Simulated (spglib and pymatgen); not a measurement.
```cif
data_Ba8Cr4O16
_chemical_formula_sum 'Ba8 Cr4 O16'
_space_group_name_H-M_alt 'Pna21'
_space_group_IT_number 33
_space_group_name_Hall 'P 2c -2n'
_cell_length_a 7.73225
_cell_length_b 10.72423
_cell_length_c 6.01696
_cell_angle_alpha 90.000
_cell_angle_beta 90.000
_cell_angle_gamma 90.000
loop_
_space_group_symop_operation_xyz
  'x, y, z'
  '-x, -y, z+1/2'
  '-x+1/2, y+1/2, z+1/2'
  'x+1/2, -y+1/2, z'
loop_
_atom_site_label
_atom_site_type_symbol
_atom_site_symmetry_multiplicity
_atom_site_Wyckoff_symbol
_atom_site_fract_x
_atom_site_fract_y
_atom_site_fract_z
_atom_site_occupancy
Ba1 Ba 4 a 0.00270 0.80400 0.24330 1
Ba2 Ba 4 a 0.34890 0.06940 0.23870 1
Cr1 Cr 4 a 0.28220 0.42060 0.23780 1
O1 O 4 a 0.19850 0.34780 0.48400 1
O2 O 4 a 0.18910 0.35310 0.99160 1
O3 O 4 a 0.01200 0.07680 0.22190 1
O4 O 4 a 0.18570 0.57650 0.24100 1
```

List the strongest reflections for Cu Kα radiation (λ = 1.54184 Å).

Simulated powder pattern, Cu Kα, λ = 1.54184 Å (kinematic, ideal powder, no thermal factors, no anomalous dispersion; the 30 strongest lines at most, above 1 %, up to 2θ = 90°):

| 2θ (°) | d (Å) | I/Imax (%) | hkl |
|---|---|---|---|
| 16.90 | 5.247 | 9.9 | (011) |
| 25.05 | 3.555 | 58 | (121) |
| 27.42 | 3.253 | 29 | (201) |
| 27.49 | 3.245 | 26 | (130) |
| 28.46 | 3.136 | 36 | (220) |
| 28.68 | 3.113 | 77 | (211) |
| 29.06 | 3.073 | 100 | (031) |
| 29.70 | 3.008 | 76 | (002) |
| 32.19 | 2.781 | 18 | (221) |
| 34.16 | 2.625 | 21 | (230) |
| 35.83 | 2.506 | 28 | (310) |
| 36.15 | 2.485 | 11 | (122) |
| 38.56 | 2.335 | 10 | (141) |
| 38.85 | 2.318 | 11 | (212) |
| 38.93 | 2.313 | 10 | (311) |
| 40.91 | 2.206 | 25 | (132) |
| 41.60 | 2.171 | 31 | (222) |
| 43.80 | 2.067 | 13 | (150) |
| 44.86 | 2.020 | 12 | (051) |
| 45.88 | 1.978 | 21 | (232) |
| 47.20 | 1.926 | 16 | (312) |
| 50.30 | 1.814 | 14 | (411) |
| 51.47 | 1.775 | 32 | (341) |
| 52.07 | 1.756 | 14 | (213) |
| 52.30 | 1.749 | 18 | (033) |
| 53.81 | 1.704 | 14 | (152) |
| 54.88 | 1.673 | 12 | (161) |
| 61.66 | 1.504 | 12 | (004) |
| 68.89 | 1.363 | 14 | (343) |
| 79.44 | 1.206 | 9.6 | (372) |

Structure: Materials Project mp-561426, relaxed with DFT. By spglib and pymatgen, symprec 0.01 Å.
